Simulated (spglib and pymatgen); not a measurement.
# Pr2GeRh3 in R-3m

Space group R-3m, hexagonal axes (No. 166); a = 5.6892 Å, b = 5.6892 Å, c = 12.0457 Å, α = 90.00°, β = 90.00°, γ = 120.00°

```csv
atom,site,symmetry,x,y,z
Pr,6c,3m,0.0000,0.0000,0.3710
Ge,3a,-3m,0.0000,0.0000,0.0000
Rh,9d,.2/m,0.5000,0.5000,0.5000
```

In the conventional cell, repeated periodically, the Ge atom at (0.0000, 0.0000, 0.0000) of the first cell is replaced by Sc; no atom relaxes.

### Question
Give the symmetry of the changed crystal and its independent sites.

### Answer
Trigonal, point group -3m (order 12, from 12), Pearson symbol hP18. (No energy is implied.) Sites in one of the equivalent settings:

Space group P-3m1 (No. 164); a = 5.6892 Å, b = 5.6892 Å, c = 12.0457 Å, α = 90.00°, β = 90.00°, γ = 120.00°

```
atom  site  symmetry       x       y       z
----  ----  --------  ------  ------  ------
Pr      2d       3m.  0.3333  0.6667  0.2956
Pr      2d       3m.  0.3333  0.6667  0.0377
Sc      1a      -3m.  0.0000  0.0000  0.0000
Rh      6i       .m.  0.3333  0.1667  0.1667
Pr      2c       3m.  0.0000  0.0000  0.3710
Ge      2d       3m.  0.6667  0.3333  0.3333
Rh      3f     .2/m.  0.5000  0.5000  0.5000
```

Coordinates from mp-1077830 of the Materials Project (computed, not measured). Analysis: spglib and pymatgen, 0.01 Å.
